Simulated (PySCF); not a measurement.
Gas-phase reaction: GeI₂ + 2 ICl → GeI₄ + Cl₂

Method: PySCF energies (xtb for GFN2) plus ideal-gas RRHO corrections (1 bar). † marks an energy on the PBE0/def2-TZVP geometry and frequencies; other levels use their own. MP2 freezes the core. All species are closed-shell singlets. I: scalar-relativistic def2 core potential, no spin-orbit coupling. Ge: all electrons, no relativistic terms. MP2 isn't extrapolated to the basis-set limit; its ΔH°(298 K) is -221.1 kJ in def2-SVP and -233.7 kJ in def2-TZVPP. The harmonic model lacks anharmonicity and excited electronic states, which grow with temperature; levels with a mode under 35 cm⁻¹ are left out. Soft modes under 120 cm⁻¹ make the harmonic entropy rough for GeI₂, GeI₄.

ΔH° and ΔS° at 298 K: GFN2-xTB -89 kJ, -170 J/K; HF/def2-TZVP† -156 kJ, -175 J/K; M06-2X/def2-TZVP† -190 kJ, -175 J/K; MP2/def2-SVP† -221 kJ, -175 J/K; MP2/def2-TZVPP† -234 kJ, -175 J/K.

### Question
With the heat capacities included, give log10 K (1 bar) at 500, 600, 800, 1000, 2500 K from GFN2-xTB, HF/def2-TZVP†, M06-2X/def2-TZVP†, MP2/def2-SVP†, MP2/def2-TZVPP†.

### Answer
```csv
T (K),GFN2-xTB,HF/def2-TZVP†,M06-2X/def2-TZVP†,MP2/def2-SVP†,MP2/def2-TZVPP†
500,0.5,7.2,10.7,14.0,15.3
600,-1.0,4.5,7.5,10.2,11.3
800,-2.8,1.2,3.5,5.5,6.3
1000,-3.9,-0.7,1.1,2.7,3.4
2500,-6.2,-5.1,-4.4,-3.8,-3.5
```
